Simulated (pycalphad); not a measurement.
CALPHAD calculation (pycalphad, COST 507 light-alloy database (1999)), 1 atm. The database dates from 1999; later assessments differ in places, in temperatures and in the compounds included. Diffusion is slow at the low end, where real alloys seldom reach equilibrium.

Molar enthalpy of Fe-0.3Mn (at.%) in equilibrium (SER reference):

```tsv
T (K)	H (kJ/mol)	phases
2050	83.47	LIQUID
1970	79.79	LIQUID
1890	76.11	LIQUID
1850	74.27	LIQUID
1810	72.43	LIQUID
1770	56.99	BCC_A2
1730	55.35	BCC_A2
1650	51.30	FCC_A1
1570	48.28	FCC_A1
1490	45.33	FCC_A1
1410	42.43	FCC_A1
1330	39.58	FCC_A1
1250	36.79	FCC_A1
1170	33.86	FCC_A1 + BCC_A2
1090	29.51	BCC_A2
1010	25.35	BCC_A2
930	21.24	BCC_A2
850	17.68	BCC_A2
770	14.49	BCC_A2
690	11.58	BCC_A2
610	8.90	BCC_A2
530	6.41	BCC_A2
```

Cooling from 1810 K to 1770 K, across the freezing range, releases 15.4 kJ/mol, or 276 J/g. The slope is 46 J/(mol K) in the liquid and 41 J/(mol K) just below the solidus, where it includes any heat of precipitation. Liquidus 1809 K, solidus 1809 K. Changes were sought between steps of 40 K, so a narrower field can be missed.

FCC_A1 is fcc; BCC_A2 is bcc.
